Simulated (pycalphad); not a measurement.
Phase fractions of Al-21.75Zr (at.%)

Computed with pycalphad from the COST 507 light-alloy database (1999), at 1 atm. The database dates from 1999; later assessments differ in places, in temperatures and in the compounds included. Amounts are mole fractions of atoms. Diffusion is slow at the low end, where real alloys seldom reach equilibrium.

```tsv
T (K)	LIQUID	AL3ZR	FCC_A1
1900	1.000	-	-
1800	0.258	0.742	-
1700	0.186	0.814	-
1600	0.159	0.841	-
1500	0.145	0.855	-
1400	0.138	0.862	-
1300	0.134	0.866	-
1200	0.132	0.868	-
1100	0.131	0.869	-
1000	0.130	0.870	-
900	-	0.870	0.130
800	-	0.870	0.130
700	-	0.870	0.130
600	-	0.870	0.130
500	-	0.870	0.130
```

Database names, with the compositions (at.%) that they take in these runs: AL3ZR: Al 75 Zr 25. FCC_A1 is fcc.
